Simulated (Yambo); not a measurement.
BSE-type run in Yambo on MgTe (NiAs type, space group P6_3/mmc, No. 194), at zero momentum.

Quantum ESPRESSO step (PBE, PseudoDojo standard norm-conserving files, scalar-relativistic):
```
&CONTROL
  calculation = 'nscf'
  pseudo_dir = './pseudo'
  outdir = './out'
/
&SYSTEM
  ibrav = 0
  nat = 4
  ntyp = 2
  ecutwfc = 84.0
  ecutrho = 336.0
  occupations = 'fixed'
  force_symmorphic = .true.
  nbnd = 69
/
&ELECTRONS
  conv_thr = 4e-09
  diago_full_acc = .true.
  diago_thr_init = 1e-08
/
ATOMIC_SPECIES
Mg 24.3050 Mg.upf
Te 127.6000 Te.upf
CELL_PARAMETERS angstrom
  4.181747687056   0.000000000000   0.000000000000
 -2.090873843528   3.621499729208   0.000000000000
  0.000000000000   0.000000000000   6.808913980000
ATOMIC_POSITIONS crystal
Mg   0.000000000000   0.000000000000   0.500000000000
Mg   0.000000000000   0.000000000000   0.000000000000
Te   0.333333333333   0.666666666667   0.250000000000
Te   0.666666666667   0.333333333333   0.750000000000
K_POINTS automatic
9 9 4 0 0 0
```

Yambo input:
```
rim_cut
optics
bse
bss
dipoles
em1s
RandQpts= 1000000
RandGvec= 1 Ry
FFTGvecs= 40 Ry
Chimod= "HARTREE"
BSKmod= "SEX"
BSEmod= "resonant"
BSSmod= "hs"
BSENGexx= 15 Ry
BSENGBlk= 4 Ry
% KfnQP_E
 1.064 | 1.0 | 1.0 |
%
% BSEQptR
 1 | 1 |
%
% BSEBands
 21 | 33 |
%
% BEnRange
 0.0 | 8.2 | eV
%
% BDmRange
 0.15 | 0.15 | eV
%
BEnSteps= 164
% BLongDir
 0.0 | 0.0 | 1.0 |
%
BSHayTrs= -0.02
BSSNEig= 24
WRbsWF
% BndsRnXs
 9 | 65 |
%
NGsBlkXs= 4 Ry
% LongDrXs
 1.0 | 1.0 | 1.0 |
%
```

From the report:

The dimension is k points × valence × conduction bands = 324 × 6 × 7 = 13608.
```
  [SLEPC] Approach                          : Krylov-Schur
  [SLEPC] Number of requested eigenvalues   :  24
  [SLEPC] Number of eigenvalues        [NEV]:  24
   [K] Dimension                                    :  13608
   [K] Bands                                        :   21   33
   [K] Exchange res                                 : yes
   [K] Correlation res                              : yes
   [K] W interaction is bare                        : no
   [K] RL vectors exchange                          :   699
   [K] RL vectors correlation                       :  111
   [W] Matrix size                                  :  111
   [W] Bands                                        :    9   65
   [W] Coulomb Cutoff                               : none
   [W] Hxc Kernel                                   : HARTREE
```

Bands and orbitals come from the standard potentials; the scissor and the G0W0 gaps come from a run at the same geometry on the stringent ones, which hold whole semicore shells in the valence.

Spin-orbit coupling is not included.

Geometry relaxed with PBEsol.

This is not the ordinary phase of the substance; no match was found in the copy of COD used, and its stability was not checked.
